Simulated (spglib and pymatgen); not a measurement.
```
TaCrCo
1.0
    7.95494     0.00000     0.00000
    0.00000     2.39613     4.08237
    0.00000    -2.39613     4.08237
Ta Cr Co
4 4 4
Cartesian
  5.43728   0.00000   5.46874
  2.51766   0.00000   5.46874
  6.45002   0.00000   2.75486
  1.50492   0.00000   2.75486
  3.97747   0.00000   1.34710
  0.00000  -1.17410   4.79646
  0.00000   1.17410   4.79646
  0.00000   0.00000   6.77820
  5.90972   0.00000   0.00155
  2.04522   0.00000   0.00155
  3.97747   1.18316   3.32836
  3.97747  -1.18316   3.32836
```

**Question.** Give the reciprocal lattice vectors (with 2π) and the volume of the Brillouin zone.

**Answer.** rows in 1/Å:
```
 0.7898   0.0000   0.0000
 0.0000   1.3111   0.7696
 0.0000  -1.3111   0.7696
```

Zone volume 1.594 Å⁻³.

**Question.** How many irreducible k-points remain of a Γ-centred 4×8×8 mesh, with time reversal?

**Answer.** 63 of 256.

The structure is the DFT-relaxed one (GGA, GGA+U or r2SCAN) of Materials Project entry mp-1218022. Worked out with spglib and pymatgen to 0.01 Å.
